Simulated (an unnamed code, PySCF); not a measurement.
This singlet lies 1.16 eV below the relaxed triplet at the level frozen-core CCSD(T)/cc-pVDZ // B3LYP-D3(BJ)/def2-TZVP (unnamed code).

B3LYP has the VWN-RPA correlation part, as in Gaussian. 

## C2H6Ge, SMILES `[Ge]([CH3])[CH3]` (lower singlet) (charge 0, multiplicity 1)

Calculation: B3LYP-D3(BJ)/def2-TZVP run with PySCF 2.14.0.

```
Property                                Value
-------------  ------------------------------
HOMO                                 -5.91 eV
dipole moment                          0.63 D
HOMO–LUMO gap                         3.48 eV
LUMO                                 -2.43 eV
total energy                    -2156.8907 Ha
cost           around 40 core-seconds (rough)
```

```xyz
9

C      1.4826    -0.0568    -0.0961
Ge     0.1078    -0.2406     1.3604
C     -1.4775     0.0455     0.1562
H      2.4966     0.0461     0.2889
H      1.4363    -0.9731    -0.6976
H      1.2553     0.7765    -0.7660
H     -1.3753    -0.4963    -0.7876
H     -2.4226    -0.2160     0.6309
H     -1.5030     1.1146    -0.0891
```
Charge 0, spin multiplicity 1.
